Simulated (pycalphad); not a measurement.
Computed with pycalphad from the COST 507 light-alloy database (1999), at 1 atm. These are 1990s assessments: newer ones move some temperatures and phases. Kinetics are ignored, which matters at the lower temperatures.

Molar enthalpy of Al-94.1Zr (at.%) in equilibrium (SER reference):

```tsv
T (K)	H (kJ/mol)	phases
2350	83.99	LIQUID
2250	79.83	LIQUID
2150	75.68	LIQUID
2050	70.22	LIQUID + BCC_A2
1950	51.09	BCC_A2 + LIQUID
1850	45.63	BCC_A2
1750	42.40	BCC_A2
1650	39.26	BCC_A2
1550	36.19	BCC_A2
1450	33.20	BCC_A2
1350	30.27	BCC_A2
1250	27.39	BCC_A2
1150	20.43	HCP_A3
1050	17.07	HCP_A3
950	13.78	HCP_A3
850	10.33	HCP_A3 + ALZR3
750	6.94	HCP_A3 + ALZR3
650	3.73	HCP_A3 + ALZR3
550	0.68	HCP_A3 + ALZR3
```

Cooling from 2150 K to 1850 K, across the freezing range, releases 30.1 kJ/mol, or 344 J/g. The slope is 42 J/(mol K) in the liquid and 32 J/(mol K) just below the solidus, where it includes any heat of precipitation. Liquidus 2054 K, solidus 1924 K. Changes were sought between steps of 100 K, so a narrower field can be missed.

Database names, with the compositions (at.%) that they take in these runs: ALZR3: Zr 75 Al 25. BCC_A2 is bcc; HCP_A3 is hcp.
